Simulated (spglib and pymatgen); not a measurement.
```yaml
crystal:
  lattice:
    - [0.00000, 3.59668, 3.59668]
    - [3.59668, 0.00000, 3.59668]
    - [3.59668, 3.59668, 0.00000]
  atoms:
    - { symbol: Ca, position: [0.75000, 0.75000, 0.75000] }
    - { symbol: Ca, position: [0.25000, 0.25000, 0.25000] }
    - { symbol: H, position: [0.76290, 0.76290, 0.23710] }
    - { symbol: H, position: [0.23710, 0.23710, 0.76290] }
    - { symbol: H, position: [0.23710, 0.76290, 0.76290] }
    - { symbol: H, position: [0.76290, 0.23710, 0.23710] }
    - { symbol: H, position: [0.76290, 0.23710, 0.76290] }
    - { symbol: H, position: [0.23710, 0.76290, 0.23710] }
    - { symbol: Ru, position: [0.00000, 0.00000, 0.00000] }
```

### Question
Convert this structure to an XYZ file.

### Answer

```xyz
9
Lattice="0.0000 3.5967 3.5967 3.5967 0.0000 3.5967 3.5967 3.5967 0.0000" Properties=species:S:1:pos:R:3 pbc="T T T"
Ca     5.3950     5.3950     5.3950
Ca     1.7983     1.7983     1.7983
H      3.5967     3.5967     5.4878
H      3.5967     3.5967     1.7055
H      5.4878     3.5967     3.5967
H      1.7055     3.5967     3.5967
H      3.5967     5.4878     3.5967
H      3.5967     1.7055     3.5967
Ru     0.0000     0.0000     0.0000
```

The structure is the DFT-relaxed one (GGA, GGA+U or r2SCAN) of Materials Project entry mp-1079896. Analysis: spglib and pymatgen, 0.01 Å.
